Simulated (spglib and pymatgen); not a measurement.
```cif
data_Cu6Ge2Mg4
_chemical_formula_sum 'Mg4 Cu6 Ge2'
_space_group_name_H-M_alt 'P63/mmc'
_space_group_IT_number 194
_space_group_name_Hall '-P 6c 2c'
_cell_length_a 5.01600
_cell_length_b 5.01600
_cell_length_c 7.95531
_cell_angle_alpha 90.000
_cell_angle_beta 90.000
_cell_angle_gamma 120.000
loop_
_atom_site_label
_atom_site_type_symbol
_atom_site_symmetry_multiplicity
_atom_site_Wyckoff_symbol
_atom_site_fract_x
_atom_site_fract_y
_atom_site_fract_z
_atom_site_occupancy
Mg1 Mg 4 f 0.33333 0.66667 0.06255 1
Cu1 Cu 6 h 0.34162 0.17081 0.25000 1
Ge1 Ge 2 a 0.00000 0.00000 0.00000 1
```

Q: What layers does a cut along (101) meet, and what is the surface unit cell?

A: Surface mesh 5.016 Å × 9.405 Å, angle 105.5°, area 45.47 Å². The stacking repeats (up to a lateral shift) every 3.813 Å. Layers (atoms within 0.1 Å grouped), per mesh:

```tsv
layer	height (Å)	atoms	gap to next (Å)
1	0.00	Mg	0.57
2	0.57	Cu2	0.30
3	0.87	Ge	0.30
4	1.18	Cu2	0.57
5	1.75	Mg	0.66
6	2.41	Mg Cu	0.37
7	2.78	Ge	0.37
8	3.15	Cu Mg	0.66
```

The structure is the DFT-relaxed one (GGA, GGA+U or r2SCAN) of Materials Project entry mp-1222187. (spglib and pymatgen; tolerance 0.01 Å.)
